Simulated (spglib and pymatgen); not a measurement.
Simulated powder pattern, Fe Kα, λ = 1.93735 Å (kinematic, ideal powder, no thermal factors, no anomalous dispersion; the 14 strongest lines at most, above 1 %, up to 2θ = 90°):

```csv
2θ (°),I/Imax (%)
23.92,55
27.35,12
31.99,27
38.16,26
39.62,20
39.78,100
43.92,24
46.34,21
50.01,14
56.87,20
60.07,21
62.31,13
64.80,20
67.27,14
```

Which structure gives this pattern?
A) NdP2, P2₁/c (No. 14), a = 4.0379 Å, b = 6.5869 Å, c = 10.1448 Å, α = γ = 90.00°, β = 105.37°
B) Zn3P2, P4₂/nmc, origin choice 1 (No. 137), a = b = 8.0364 Å, c = 11.3200 Å, α = β = γ = 90.00°
C) TcF4, Pbca (No. 61), a = 5.3817 Å, b = 9.3373 Å, c = 11.2126 Å, α = β = γ = 90.00°
D) TcP4, Pbca (No. 61), a = 6.2568 Å, b = 9.2380 Å, c = 10.8461 Å, α = β = γ = 90.00°

D, TcP4, Pbca (No. 61), a = 6.2568 Å, b = 9.2380 Å, c = 10.8461 Å, α = β = γ = 90.00°

Other candidates: NdP2, DFT-relaxed, Materials Project mp-1209849; TcF4, DFT-relaxed, Materials Project mp-1203061; Zn3P2, DFT-relaxed, Materials Project mp-2071.

Structure: Materials Project mp-28026, relaxed with DFT. (spglib and pymatgen; tolerance 0.01 Å.)
